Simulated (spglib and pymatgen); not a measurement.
## Cr$_{5}$B$_{3}$: one structure

A powder of Cr5B3 is tetragonal.

Simulated powder pattern, Co Kα, λ = 1.79026 Å (kinematic, ideal powder, no thermal factors, no anomalous dispersion; the 18 strongest lines at most, above 1 %, up to 2θ = 90°):

| 2θ (°) | I/Imax (%) |
|---|---|
| 34.45 | 19 |
| 38.65 | 8.8 |
| 42.57 | 13 |
| 44.34 | 24 |
| 44.78 | 56 |
| 51.17 | 23 |
| 54.69 | 100 |
| 55.80 | 15 |
| 58.83 | 43 |
| 60.25 | 1.3 |
| 63.09 | 37 |
| 65.98 | 13 |
| 67.25 | 1.5 |
| 71.67 | 1.5 |
| 86.66 | 1.5 |
| 86.97 | 11 |
| 89.16 | 5.9 |

Problem. What lattice and cell parameters give these lines?

Solution. Centring I, a = b = 5.4105 Å, c = 9.8641 Å, α = β = γ = 90.00°. Lines: 34.45° (112), 38.65° (200), 42.57° (004), 44.34° (202), 44.78° (211), 51.17° (114), 54.69° (213), 55.80° (220), 58.83° (204), 60.25° (222), 63.09° (310), 65.98° (006), 67.25° (312), 71.67° (215), 86.66° (402), 86.97° (411), 89.16° (330). The structure behind the pattern has space group I4/mcm (No. 140); the lines alone need not fix it.

Coordinates from mp-15617 of the Materials Project (computed, not measured). By spglib and pymatgen, symprec 0.01 Å.
